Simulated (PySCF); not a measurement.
BrGeH3Zn.

```xyz
6

Zn     0.0000     0.0000    -0.0567
Br     0.0000     0.0000    -2.3214
Ge     0.0000     0.0000     2.3217
H     -1.2531     0.7235     2.8855
H      0.0000    -1.4469     2.8855
H      1.2531     0.7235     2.8855
```
Charge 0, spin multiplicity 1.

The structure is a stationary point at PBE-D3(BJ)/def2-SVP.

Method: PBE/pcSseg-1 (PySCF). Non-relativistic, no solvent.

Computed absolute GIAO shielding of each atom: isotropic value and principal components (ppm):
```csv
atom,σ(iso),σ11,σ22,σ33,span
Zn1,1625.5,1184.7,1184.7,2507.2,1322.6
Br2,2562.1,2285.2,2285.2,3116.0,830.8
Ge3,1680.1,1657.8,1691.3,1691.3,33.6
H4,27.6,21.1,22.4,39.1,18.0
H5,27.6,21.1,22.4,39.1,18.0
H6,27.6,21.1,22.4,39.1,18.0
```
